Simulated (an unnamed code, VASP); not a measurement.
# BaMgHN in two plane-wave programs, part 2 of 2

One calculation is typed for both programs; each brings its own data sets. How far apart do they land? The cell is generated by rule, not measured, and may not be a known phase. The cell is taken from a series of runs on this material, whose earlier steps may have relaxed, scaled, displaced or heated it; both programs get it as it stands.

VASP 6.6.1 and the unnamed code.

So far: Starting point; the unnamed code: relaxation of cell and atoms, LDA; VASP: relaxation of cell and atoms, LDA.

## Step 3: VASP: relaxation of cell and atoms, LDA (continued)

Level of this step: LDA; plane waves and PAW (Mg, Ba_sv, H, N); invented cell (VASP).

Numbers of over 12 decimals in the logs are rounded to 6 here.

OUTCAR, selected parts (step 3):

```text
ion  position               nearest neighbor table
   1  0.145  0.145  0.145-   3 1.86   4 2.22   4 2.22   4 2.22   2 3.21   2 3.21   2 3.21   2 3.99
                             2 3.99   2 3.99
   2  0.672  0.672  0.672-   3 2.58   3 2.58   3 2.58   4 2.64   4 2.64   4 2.64   1 3.21   1 3.21
                             1 3.21   1 3.99   1 3.99   1 3.99
   3  0.251  0.251  0.251-   1 1.86   2 2.58   2 2.58   2 2.58
   4  0.432  0.432  0.432-   1 2.22   1 2.22   1 2.22   2 2.64   2 2.64   2 2.64

  LATTYP: Found a trigonal (rhomboedric) cell.
 ALAT       =     6.2210703012
 COS(alpha) =     0.8353489367

 Subroutine GETGRP returns: Found  6 space group operations
 (whereof  6 operations were pure point group operations)

The static configuration has the point symmetry C_3v.

 Found     85 irreducible k-points:

   k-points           NKPTS =     85   k-points in BZ     NKDIM =     85   number of bands    NBANDS=     15

   dimension x,y,z NGX =    50 NGY =   50 NGZ =   50
   dimension x,y,z NGXF=   100 NGYF=  100 NGZF=  100

   ENCUT  =  600.0 eV  44.10 Ry    6.64 a.u.  12.43 12.43 12.43*2*pi/ulx,y,z

   NELECT =      18.0000    total number of electrons

 k-points in reciprocal lattice and weights: Automatic mesh
   0.00000000  0.00000000  0.00000000       0.001
   0.11111111 -0.00000000  0.00000000       0.008
   0.22222222 -0.00000000  0.00000000       0.008
   0.33333333 -0.00000000 -0.00000000       0.008
   0.44444444 -0.00000000  0.00000000       0.008
   0.11111111  0.11111111  0.00000000       0.008
   0.22222222  0.11111111  0.00000000       0.016
   0.33333333  0.11111111  0.00000000       0.016
   0.44444444  0.11111111  0.00000000       0.016
[...]
0.44444444  0.44444444  0.44444444       0.003
  -0.44444444  0.44444444  0.44444444       0.008

 average (electrostatic) potential at core
       1 -37.6065       2 -35.5600       3 -32.5072       4 -63.9292

 E-fermi :   2.8503

 k-point     1 :       0.0000    0.0000    0.0000
  band No.  band energies     occupation
    ...
      5      -8.2208      2.00000
      6      -1.1404      2.00000
      7       0.3811      2.00000
      8       1.6368      2.00000
      9       1.6368      2.00000
     10       5.1740      0.00000
     11       6.5001      0.00000
     12       6.5136      0.00000
     13       6.5136      0.00000
     14       9.3018      0.00000
    ...

 k-point     2 :       0.1111   -0.0000    0.0000
  band No.  band energies     occupation
    ...
      5      -8.0629      2.00000
      6      -1.2215      2.00000
      7       0.6001      2.00000
      8       1.5276      2.00000
      9       1.6247      2.00000
     10       5.0222      0.00000
     11       5.8842      0.00000
     12       6.7572      0.00000
     13       7.3012      0.00000
     14       8.8361      0.00000
    ...

 k-point     3 :       0.2222   -0.0000    0.0000
  band No.  band energies     occupation
    ...
      5      -7.9945      2.00000
      6      -1.3204      2.00000
      7       0.5917      2.00000
      8       1.5200      2.00000
      9       1.5560      2.00000
     10       4.6705      0.00000
     11       5.6750      0.00000
     12       7.5057      0.00000
     13       7.7254      0.00000
     14       8.3809      0.00000
    ...

  Total       -0.0011422     -0.0011422      0.0008230      0.0000000     -0.0000000      0.0000000
  in kB       -0.0279737     -0.0279737      0.0201564      0.0000000     -0.0000000      0.0000000
  external PRESSURE =      -0.0119303 kB  Pullay stress =       0.0000000 kB

  energy-cutoff  :      600.00
  volume of cell :       65.42
      direct lattice vectors                 reciprocal lattice vectors
     1.796419491  1.037162901  5.852003916     0.278331427  0.160694731  0.056960554
    -1.796419491  1.037162901  5.852003916    -0.278331427  0.160694731  0.056960554
     0.000000000 -2.074326805  5.852003915     0.000000000 -0.321389461  0.056960527

 POSITION                                       TOTAL-FORCE (eV/Angst)
 -----------------------------------------------------------------------------------
      0.00000      0.00000      2.54348         0.000000      0.000000     -0.000719
      0.00000      0.00000     11.77882        -0.000000     -0.000000      0.000497
      0.00000      0.00000      4.39875         0.000000     -0.000000      0.000214
      0.00000     -0.00000      7.61350        -0.000000     -0.000000      0.000008
 -----------------------------------------------------------------------------------
    total drift:                                0.000000     -0.000631      0.000076

  FREE ENERGIE OF THE ION-ELECTRON SYSTEM (eV)
  ---------------------------------------------------
  free  energy   TOTEN  =       -18.9002620954 eV

  energy  without entropy=      -18.9002620954  energy(sigma->0) =      -18.90026210

 reached required accuracy - stopping structural energy minimisation

 total charge
# of ion       s       p       d       tot
------------------------------------------
    1        0.180   0.170   0.041   0.392
    2        2.039   5.564   0.551   8.155
    3        0.539   0.003   0.000   0.542
    4        1.228   2.334   0.000   3.563
--------------------------------------------------
tot          3.987   8.072   0.592  12.651

[... 3 further parts left out ...]
```

CONTCAR:

```
BaMgHN
   1.00000000000000
     1.7964194910563944    1.0371629007437133    5.8520039158356267
    -1.7964194910563944    1.0371629007437133    5.8520039158356267
     0.0000000000000000   -2.0743268048297052    5.8520039152886607
  Mg              Ba              H               N
     1     1     1     1
Direct
     0.1448779522865564    0.1448779522865564    0.1448778818866041
     0.6709282559408474    0.6709282559408474    0.6709279297409652
     0.2505552743494507    0.2505552743494507    0.2505551527495044
     0.4336690568231532    0.4336690568231532    0.4336688471229254
```

Harder data sets than Ba_sv exist (the GW ones), and pressures, volumes and forces can shift noticeably with them.

## Step 4: Side by side

Known differences besides the potentials themselves: the two LDA forms differ slightly; fixed occupations in the unnamed code, narrow Gaussian smearing in VASP; the data sets hold 26 valence electrons in the unnamed code (on its default PAW (the set named soft_2) files) and 18 in VASP; the cutoff is 420 eV in the unnamed code and 600 eV in VASP; VASP's log shows a relativistic correction to its local exchange, the unnamed code's none; the unnamed code adds a Pulay correction to the stress that steers its cell, VASP none. Total energies have different zeros and are not compared.

Both answers:

| quantity | unnamed code | VASP | difference |
| --- | --- | --- | --- |
| volume (Å³) | 64.80 | 65.42 | -0.95 % |
| edge a after relaxation, in the typed setting (Å) | 6.222 | 6.209 | +0.21 % |

## Step 5: Outcome

| Item | Value |
| --- | --- |
| difference in volume (relaxation of cell and atoms, LDA) | -0.95 % |

What this shows: The difference in volume is -0.95 % (relaxation of cell and atoms, LDA), within the 1.2 % picked in this series as the mark of a large difference, as far as the stopping tolerances let one tell. The data sets hold unlike numbers of valence electrons (26 in the unnamed code and 18 in VASP), so part of the differences may come from the potentials. 3 further pairs of this series are not shown here. Such differences can come from data sets, numerical settings and the points named under the comparisons, not from the functional's error against experiment.

[Lines on the potential files, build, host, timing and source positions are cut from VASP's logs without a mark.]

[Logs are printed without paths, hosts, clocks, repeated set-up lines and the standing remarks that a program may print on its own settings, such as how far it seeks lower states.]

[Hosts, paths, dates, database ids (printed as entryN), source tags and the programs' standing remarks are cut or masked in the printed files.]

[VASP runs that did not converge can be left out without a line of their own.]
